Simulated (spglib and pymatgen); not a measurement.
This cell was written in a non-standard basis with a shifted origin.

```cif
data_Ni8Sc20Te8
_chemical_formula_sum 'Ni8 Sc20 Te8'
_space_group_name_H-M_alt 'P 1'
_space_group_IT_number 1
_cell_length_a 18.37183
_cell_length_b 10.65545
_cell_length_c 20.86537
_cell_angle_alpha 120.709
_cell_angle_beta 32.908
_cell_angle_gamma 90.000
loop_
_space_group_symop_operation_xyz
  'x, y, z'
loop_
_atom_site_label
_atom_site_type_symbol
_atom_site_fract_x
_atom_site_fract_y
_atom_site_fract_z
_atom_site_occupancy
Ni1 Ni 0.51992 0.02191 0.95197 1
Ni2 Ni 0.01992 0.50931 0.93937 1
Ni3 Ni 0.51992 0.82251 0.03057 1
Ni4 Ni 0.01992 0.15971 0.43937 1
Ni5 Ni 0.01992 0.35911 0.36077 1
Ni6 Ni 0.51992 0.67231 0.45197 1
Ni7 Ni 0.51992 0.02891 0.53057 1
Ni8 Ni 0.01992 0.15271 0.86077 1
Sc1 Sc 0.51992 0.04641 0.17217 1
Sc2 Sc 0.51992 0.47361 0.29417 1
Sc3 Sc 0.01992 0.09341 0.71917 1
Sc4 Sc 0.01992 0.13521 0.21917 1
Sc5 Sc 0.51992 0.08821 0.67217 1
Sc6 Sc 0.01992 0.35451 0.01737 1
Sc7 Sc 0.01992 0.47051 0.51737 1
Sc8 Sc 0.51992 0.27721 0.07887 1
Sc9 Sc 0.01992 0.90441 0.31247 1
Sc10 Sc 0.01992 0.99821 0.92627 1
Sc11 Sc 0.51992 0.71111 0.87397 1
Sc12 Sc 0.01992 0.51081 0.81247 1
Sc13 Sc 0.51992 0.53701 0.96507 1
Sc14 Sc 0.01992 0.70801 0.09717 1
Sc15 Sc 0.51992 0.82711 0.37397 1
Sc16 Sc 0.51992 0.67081 0.57887 1
Sc17 Sc 0.51992 0.90501 0.79417 1
Sc18 Sc 0.01992 0.64461 0.42627 1
Sc19 Sc 0.01992 0.27661 0.59717 1
Sc20 Sc 0.51992 0.18341 0.46507 1
Te1 Te 0.01992 0.95741 0.55277 1
Te2 Te 0.51992 0.41751 0.71347 1
Te3 Te 0.51992 0.22421 0.83857 1
Te4 Te 0.01992 0.38191 0.17787 1
Te5 Te 0.01992 0.93841 0.05277 1
Te6 Te 0.51992 0.24321 0.33857 1
Te7 Te 0.51992 0.79971 0.21347 1
Te8 Te 0.01992 0.76411 0.67787 1
```

Problem. Reduce this cell to its standard setting and name the space group.

Solution. Orthorhombic, point group mmm, Pearson symbol oP36; the primitive cell holds 36 atoms. Sites, in one of the equivalent choices of origin:

Space group Pnma (No. 62); a = 17.9395 Å, b = 3.9622 Å, c = 10.6555 Å, α = β = γ = 90.00°

| atom | site | symmetry | x | y | z |
|---|---|---|---|---|---|
| Sc | 4c | .m. | 0.4806 | 0.2500 | 0.1768 |
| Sc | 4c | .m. | 0.0717 | 0.2500 | 0.0580 |
| Sc | 4c | .m. | 0.1332 | 0.7500 | 0.3032 |
| Sc | 4c | .m. | 0.2735 | 0.2500 | 0.4791 |
| Sc | 4c | .m. | 0.1515 | 0.2500 | 0.7843 |
| Ni | 4c | .m. | 0.0063 | 0.7500 | 0.1748 |
| Ni | 4c | .m. | 0.4151 | 0.2500 | 0.3968 |
| Te | 4c | .m. | 0.2322 | 0.2500 | 0.1911 |
| Te | 4c | .m. | 0.1071 | 0.2500 | 0.5095 |

Coordinates from mp-29769 of the Materials Project (computed, not measured). By spglib and pymatgen, symprec 0.01 Å.
